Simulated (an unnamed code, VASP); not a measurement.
# GaGeHPb: VASP beside the unnamed code, part 2 of 2

Aim: how closely do two programs agree when they are given the same cell, functional and k mesh? The cell is generated by rule, not measured, and may not be a known phase. The cell is taken from a series of runs on this material, whose earlier steps may have relaxed, scaled, displaced or heated it; both programs get it as it stands.

VASP 6.6.1 and the unnamed code.

So far: The structure; the unnamed code: relaxation of cell and atoms, PBEsol, pair 1; VASP: relaxation of cell and atoms, PBEsol, pair 1; Side by side.

## (5) VASP: relaxation of cell and atoms, PBEsol, pair 2

Level of this step: PBEsol; plane waves and PAW (Pb_d, Ga_d, Ge_d, H); invented cell (VASP).

The relaxed volume is the usual yardstick between codes: in a stiff, nearly cubic crystal its relative difference is about their pressure difference at one cell divided by the bulk modulus.

The input, INCAR:

```
SYSTEM = GaGeHPb
PREC = Accurate
ENCUT = 500
EDIFF = 1E-07
NELM = 120
ISMEAR = 0
SIGMA = 0.1
LREAL = .FALSE.
ALGO = Normal
GGA = PS
NBANDS = 27
LORBIT = 11
LWAVE = .FALSE.
LCHARG = .FALSE.
ISIF = 3
IBRION = 2
NSW = 80
EDIFFG = -0.005
LASPH = .TRUE.
GGA_COMPAT = .FALSE.
NELMIN = 4
KPAR = 2
```

The input, POSCAR:

```
GaGeHPb
1.0
    4.2032860000      0.0000000000      0.0000000000
   -2.1016430000      3.6401530000      0.0000000000
    0.0000000000      0.0000000000      4.7523580000
Pb Ga Ge H
1 1 1 1
Direct
    0.3333332418      0.6666664835      0.0102075643
    0.0000000000      0.0000000000      0.5601732866
    0.6666666209      0.3333332418      0.4229195275
    0.0000000000      0.0000000000      0.9254995099
```

The input, KPOINTS:

```
Automatic mesh
0
Gamma
12 12 10
0 0 0
```

PAW data sets: Pb_d, Ga_d, Ge_d and H (PBE family, release 64).

Run with:

```console
$ mpirun -np 2 vasp_std
```

Numbers of over 12 decimals in the logs are rounded to 6 here.

What it wrote:

```text
[banner, memory and clock lines left out]
running    2 mpi-ranks, on    1 nodes
[...]
[... a notice as in an earlier step ...]

 LDA part: xc-table for (Slater+PW92), standard interpolation
 POSCAR, INCAR and KPOINTS ok, starting setup
[...]
entering main loop
       N       E                     dE             d eps       ncg     rms          rms(c)
DAV:   1     0.359901681437E+03    0.35990E+03   -0.20684E+04  9028   0.314E+03
DAV:   2     0.364245666890E+02   -0.32348E+03   -0.31780E+03  8767   0.626E+02
DAV:   3    -0.131869182853E+02   -0.49611E+02   -0.49031E+02 10077   0.193E+02
DAV:   4    -0.153561552223E+02   -0.21692E+01   -0.21630E+01 10435   0.445E+01
[...]
DAV:  12    -0.148624121616E+02   -0.27283E-06   -0.78028E-06 12883   0.199E-02    0.284E-03
DAV:  13    -0.148624119522E+02    0.20936E-06   -0.64737E-07  8734   0.526E-03    0.122E-03
DAV:  14    -0.148624118597E+02    0.92494E-07   -0.15194E-07  5699   0.429E-03
   1 F= -.14862412E+02 E0= -.14861647E+02  d E =-.148624E+02
[... from here on, the cycles between the ionic steps are left out ...]
   2 F= -.14863608E+02 E0= -.14862875E+02  d E =-.119590E-02
   3 F= -.14863959E+02 E0= -.14863246E+02  d E =-.154761E-02
   8 F= -.14865010E+02 E0= -.14864427E+02  d E =-.978659E-03
   9 F= -.14865086E+02 E0= -.14864512E+02  d E =-.758198E-04
  10 F= -.14865113E+02 E0= -.14864544E+02  d E =-.102764E-03
  11 F= -.14865116E+02 E0= -.14864548E+02  d E =-.105745E-03
  12 F= -.14865167E+02 E0= -.14864598E+02  d E =-.514095E-04
  13 F= -.14865182E+02 E0= -.14864611E+02  d E =-.654861E-04
  14 F= -.14865183E+02 E0= -.14864611E+02  d E =-.664641E-04
  15 F= -.14865197E+02 E0= -.14864620E+02  d E =-.149291E-04
  16 F= -.14865197E+02 E0= -.14864620E+02  d E =-.149153E-04
  17 F= -.14865197E+02 E0= -.14864620E+02  d E =-.149065E-04
  18 F= -.14865202E+02 E0= -.14864625E+02  d E =-.470149E-05
  19 F= -.14865211E+02 E0= -.14864636E+02  d E =-.135872E-04
[...]
reached required accuracy - stopping structural energy minimisation
```

Parts of OUTCAR (step 5):

```text
  Total       -0.0026980     -0.0026980     -0.0039165      0.0000000      0.0000000      0.0000000
  in kB       -0.0590215     -0.0590215     -0.0856772      0.0000000      0.0000000      0.0000000
  external PRESSURE =      -0.0679067 kB  Pullay stress =       0.0000000 kB

 POSITION                                       TOTAL-FORCE (eV/Angst)
 -----------------------------------------------------------------------------------
      0.00000      2.42231      0.05657         0.000000      0.000000      0.000939
      0.00000     -0.00000      2.70995        -0.000000     -0.000000      0.000685
      2.09778      1.21116      2.01309        -0.000000     -0.000000      0.002503
      0.00000     -0.00000      4.43885        -0.000000      0.000000     -0.004126
 -----------------------------------------------------------------------------------
    total drift:                                0.000001      0.000647      0.000944

  FREE ENERGIE OF THE ION-ELECTRON SYSTEM (eV)
  ---------------------------------------------------
  free  energy   TOTEN  =       -14.8652110345 eV

  energy  without entropy=      -14.8640606236  energy(sigma->0) =      -14.86463583

[... 2 parts as in an earlier step ...]

[... 2 further parts left out ...]
[key lines of the parts left out:]
E-fermi :   5.8890
```

## (6) the unnamed code: relaxation of cell and atoms, PBEsol, pair 2

The same cell, functional, mesh and smearing now go to the unnamed code, which takes its cutoff from its data sets.

The cell is taken from a series of runs on this material, whose earlier steps may have relaxed, scaled, displaced or heated it; both programs get it as it stands.

The input, input.yaml:

```yaml
crystal:
  lattice:
    - [4.2032862888, 0.0, 0.0]
    - [-2.1016431444, 3.6401527055, 0.0]
    - [0.0, 0.0, 4.7523582382]
  atoms:
    - { symbol: Pb, position: [0.3333333333, 0.6666666667, 0.0102075642] }
    - { symbol: Ga, position: [0.0, 0.0, 0.5601732952] }
    - { symbol: Ge, position: [0.6666666667, 0.3333333333, 0.4229195822] }
    - { symbol: H, position: [0.0, 0.0, 0.9254995584] }
kpoints:
  mp_grid: { grid: [12, 12, 10] }
hamiltonian:
  xc: pbesol
scf:
  occupations: { method: gaussian, width: 0.1 }
output:
  forces: true
  stress: true
  eigenvalues: true
  write_density: true
  write_potential: true
  elf: true
  volumetric_format: npy
relax:
  adjacent_minimum: "off"
  f_tol: 0.005
  max_steps: 80
  cell: { stress_tol: 0.05 }
```

Run with:

```console
$ dft run input.yaml --threads 8 --pin off --max-ram 14336MiB --backend cpu --events-out ev --progress --plain --runs-dir out
```

What it wrote:

```text
[...]
Crystal: 4 atoms, lattice volume = 72.714 Å³
Basis set: ecut = 420 eV, 1413 PW (Γ), exchange–correlation on 60×60×64 points (8 copies of the dense FFT grid, shifted against one another)
Bands: 26, of which v1, the nominal top of the filled ones, is band 21 counted from 1 (20 counted from 0)
Symmetry: 6 space group operations
[...]
k-points: 162 of 1440 (time reversal used)
[...]
--- Relaxed structure (6 steps of the walk, 6 accepted, 1 SCFs on fresh bases) ---
[...]
cell:  # Å, volume = 73.3476 Å³
    - [4.196349, 0, 0]
    - [-2.098174, 3.634144, 1.401197328465035e-18]
    - [0, 1.8293165715910874e-18, 4.809633]
  atoms:
    - { symbol: Pb, position: [0.333333, 0.666667, 0.012136] }
    - { symbol: Ga, position: [0, 1.8329671982422034e-19, 0.563967] }
    - { symbol: Ge, position: [0.666667, 0.333333, 0.419064] }
    - { symbol: H, position: [0, 0, 0.923633] }
[key lines of the parts left out:]
SCF converged after 6 iterations
Free energy (F): -19766.575498 eV
Fermi energy:    9.612870 eV
P = ⅓ Tr σ = 0.0004 GPa (0.004 kbar)
```

The job ended after 22 s (8 threads of AMD EPYC 7R13 (Zen 3), shared host; peak memory 0.74 GiB).

## (7) Comparison

Both answers:

```csv
quantity,unnamed code,VASP,difference
volume (Å³),73.35,73.24,+0.15 %
"edge a after relaxation, in the typed setting (Å)",4.196,4.196,+0.02 %
"edge c after relaxation, in the typed setting (Å)",4.810,4.804,+0.11 %
```

## (8) VASP: relaxation of cell and atoms, PBEsol, pair 3

The relaxed volume is the usual yardstick between codes: in a stiff, nearly cubic crystal its relative difference is about their pressure difference at one cell divided by the bulk modulus. Its start cell is another than that of the pair before, and may be another structure of the material.

INCAR: that of step 5 with these lines changed.

```diff
@@ -5,4 +5,4 @@
 NELM = 120
-ISMEAR = 0
-SIGMA = 0.1
+ISMEAR = 1
+SIGMA = 0.2
 LREAL = .FALSE.
```

The input, POSCAR:

```
GaGeHPb
1.0
    4.1580230000      0.0000000000      0.0000000000
   -2.0761720000      3.7195580000      0.0000000000
   -0.0029430000     -0.0307740000      4.8086140000
Pb Ga Ge H
1 1 1 1
Direct
    0.3087938501      0.6147052611      0.9918720862
    0.0088736415      0.0203271318      0.4390701770
    0.6838336327      0.3705432907      0.5733496180
    0.0142830184      0.0334571403      0.0769082318
```

KPOINTS is that of step 5.

Run with:

```console
$ mpirun -np 2 vasp_std
```

What it wrote:

```text
[... set-up lines as in an earlier step ...]
 entering main loop
       N       E                     dE             d eps       ncg     rms          rms(c)
DAV:   1     0.358849027331E+03    0.35885E+03   -0.20754E+04 40668   0.311E+03
DAV:   2     0.363134724915E+02   -0.32254E+03   -0.31674E+03 39152   0.625E+02
DAV:   3    -0.131493063096E+02   -0.49463E+02   -0.48928E+02 44730   0.193E+02
DAV:   4    -0.153407497171E+02   -0.21914E+01   -0.21855E+01 46786   0.447E+01
[...]
DAV:  12    -0.148719795822E+02   -0.13351E-06   -0.64745E-06 53578   0.193E-02    0.275E-03
DAV:  13    -0.148719794035E+02    0.17871E-06   -0.62310E-07 39550   0.530E-03    0.118E-03
DAV:  14    -0.148719793143E+02    0.89187E-07   -0.16102E-07 27449   0.448E-03
   1 F= -.14871979E+02 E0= -.14872306E+02  d E =-.148720E+02
[...]
N       E                     dE             d eps       ncg     rms          rms(c)
DAV:   1    -0.148727879376E+02   -0.80853E-03   -0.16657E-02 53547   0.196E+00    0.158E-01
DAV:   2    -0.148721529307E+02    0.63501E-03   -0.13591E-03 52815   0.583E-01    0.707E-02
DAV:   3    -0.148720106025E+02    0.14233E-03   -0.37137E-04 50246   0.267E-01    0.166E-02
DAV:   4    -0.148720016174E+02    0.89850E-05   -0.31073E-05 46896   0.666E-02    0.701E-03
DAV:   5    -0.148720014286E+02    0.18882E-06   -0.32906E-06 56394   0.191E-02    0.256E-03
DAV:   6    -0.148720014487E+02   -0.20126E-07   -0.39575E-07 41065   0.893E-03
   2 F= -.14872001E+02 E0= -.14872328E+02  d E =-.221344E-04
 trial-energy change:   -0.000022  1 .order   -0.000032   -0.000051   -0.000012
 step:   1.2936(harm=  1.2936)  dis= 0.00038  next Energy=   -14.872013 (dE=-0.333E-04)
 reached required accuracy - stopping structural energy minimisation
```

From OUTCAR (step 8):

```text
  Total       -0.0049965     -0.0031298     -0.0147819      0.0002193      0.0004748     -0.0008317
  in kB       -0.1077814     -0.0675152     -0.3188672      0.0047296      0.0102428     -0.0179416
  external PRESSURE =      -0.1647213 kB  Pullay stress =       0.0000000 kB

 POSITION                                       TOTAL-FORCE (eV/Angst)
 -----------------------------------------------------------------------------------
      0.00469      2.25514      4.76702        -0.000396      0.004707      0.000154
     -0.00664      0.06208      2.10999        -0.000042     -0.000925     -0.000373
      2.07150      1.36005      2.75549         0.000342     -0.001489     -0.000014
     -0.01030      0.12199      0.36992         0.000096     -0.002292      0.000233
 -----------------------------------------------------------------------------------
    total drift:                                0.000565     -0.000510      0.001660

  FREE ENERGIE OF THE ION-ELECTRON SYSTEM (eV)
  ---------------------------------------------------
  free  energy   TOTEN  =       -14.8720014487 eV

  energy  without entropy=      -14.8729812011  energy(sigma->0) =      -14.87232803

[... 1 part as in an earlier step ...]

[... 3 further parts left out ...]
[key lines of the parts left out:]
E-fermi :   5.7746
```

## (9) the unnamed code: relaxation of cell and atoms, PBEsol, pair 3

The same cell, functional, mesh and smearing now go to the unnamed code, which takes its cutoff from its data sets.

The cell is taken from a series of runs on this material, whose earlier steps may have relaxed, scaled, displaced or heated it; both programs get it as it stands.

The input, input.yaml:

```yaml
crystal:
  lattice:
    - [4.1580231575, 0.0, 0.0]
    - [-2.0761716564, 3.7195583389, 0.0]
    - [-0.0029431373, -0.030774414, 4.8086140241]
  atoms:
    - { symbol: Pb, position: [0.3087938039, 0.6147053097, 0.9918719933] }
    - { symbol: Ga, position: [0.0088736209, 0.0203272408, 0.4390701588] }
    - { symbol: Ge, position: [0.6838335554, 0.3705433608, 0.5733496089] }
    - { symbol: H, position: [0.0142830205, 0.033457231, 0.0769082391] }
kpoints:
  mp_grid: { grid: [12, 12, 10] }
hamiltonian:
  xc: pbesol
scf:
  occupations: { method: methfessel_paxton, width: 0.2 }
output:
  forces: true
  stress: true
  eigenvalues: true
relax:
  adjacent_minimum: "off"
  f_tol: 0.001
  max_steps: 60
  cell: { stress_tol: 0.01 }
```

Run with:

```console
$ dft run input.yaml --threads 8 --pin off --max-ram 14336MiB --backend cpu --events-out ev --progress --plain --runs-dir out
```

What it wrote:

```text
[...]
Crystal: 4 atoms, lattice volume = 74.370 Å³
Basis set: ecut = 420 eV, 1463 PW (Γ), exchange–correlation on 60×60×72 points (8 copies of the dense FFT grid, shifted against one another)
Bands: 26, of which v1, the nominal top of the filled ones, is band 21 counted from 1 (20 counted from 0)
Symmetry: 1 space group operations
[...]
k-points: 724 of 1440 (time reversal used)
[...]
cell:  # Å, volume = 74.3701 Å³
    - [4.1580231575, 0.0, 0.0]
    - [-2.0761716564, 3.7195583389, 0.0]
    - [-0.0029431373, -0.030774414, 4.8086140241]
  atoms:
    - { symbol: Pb, position: [0.308794, 0.614705, 0.991872] }
    - { symbol: Ga, position: [0.00887362, 0.020327, 0.439070] }
    - { symbol: Ge, position: [0.6838335554, 0.370543, 0.573350] }
    - { symbol: H, position: [0.014283, 0.033457231, 0.076908] }
[key lines of the parts left out:]
SCF converged after 7 iterations
Free energy (F): -19766.581871 eV
Fermi energy:    9.448520 eV
P = ⅓ Tr σ = 0.0034 GPa (0.034 kbar)
```

The job ended after 30 s (8 threads of AMD EPYC 7R13 (Zen 3), shared host; peak memory 1.5 GiB).

## (10) Differences

The two programs side by side:

```
                                         quantity  unnamed  VASP  difference
                                      volume (Å³)   74.37  74.27     +0.13 %
edge a after relaxation, in the typed setting (Å)   4.158  4.156     +0.04 %
edge b after relaxation, in the typed setting (Å)   4.260  4.258     +0.04 %
edge c after relaxation, in the typed setting (Å)   4.809  4.806     +0.05 %
```

## (11) Outcome

```json
{"difference in volume (relaxation of cell and atoms, PBEsol, pair 1)": "0.11 %", "difference in volume (relaxation of cell and atoms, PBEsol, pair 2)": "0.15 %", "difference in volume (relaxation of cell and atoms, PBEsol, pair 3)": "0.13 %"}
```

The difference in volume is 0.15 % (relaxation of cell and atoms, PBEsol, pair 2), within the 1.2 % picked in this series as the mark of a large difference, as far as the stopping tolerances let one tell. 1 further pair of this series is not shown here. How closely two codes agree says nothing of how well the functional describes the real material.

[Lines on the potential files, build, host, timing and source positions are cut from VASP's logs without a mark.]

[Logs are printed without paths, hosts, clocks, repeated set-up lines and the standing remarks that a program may print on its own settings, such as how far it seeks lower states.]

[Hosts, paths, dates, database ids (printed as entryN), source tags and the programs' standing remarks are cut or masked in the printed files.]

[VASP runs that did not converge can be left out without a line of their own.]
